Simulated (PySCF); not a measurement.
# Worked example: entropy of an ideal gas

NaH, SMILES [NaH].

The structure is a stationary point at PBE-D3(BJ)/def2-TZVPD.

PySCF with PBE-D3(BJ)/def2-TZVPD gives the harmonic wavenumbers 1142 cm⁻¹ and the rotational temperature 7.0547 K. The molar mass is 24.00 g/mol, the symmetry number 1, the spin multiplicity 1.

### Question
Work out the entropy at 298.15 K and 1 atm in the rigid-rotor, harmonic-oscillator model.

### Answer

Translation (Sackur–Tetrode at 1 atm): S = R[1.5 ln M + 2.5 ln T − 1.16487] = 148.4 J/(mol K).
Rotation: q = T/(σ θ) = 42.3, S = R[ln q + 1] = 39.4 J/(mol K).
Vibration: with u = 1.4388 ν/T, each mode gives R[u/(e^u − 1) − ln(1 − e^−u)]:
| ν (cm⁻¹) | modes | u | S (J/(mol K)) |
|---|---|---|---|
| 1142 | 1 | 5.51 | 0.22 |
These are all the modes. Sum 0.2 J/(mol K).
Spin: R ln 1 = 0.0 J/(mol K).
Total 188.0 J/(mol K); the program's own thermochemistry gives 188.0. Translation makes up 79 % and vibration 0 %. Anharmonicity, hindered rotation and orbital degeneracy are left out.
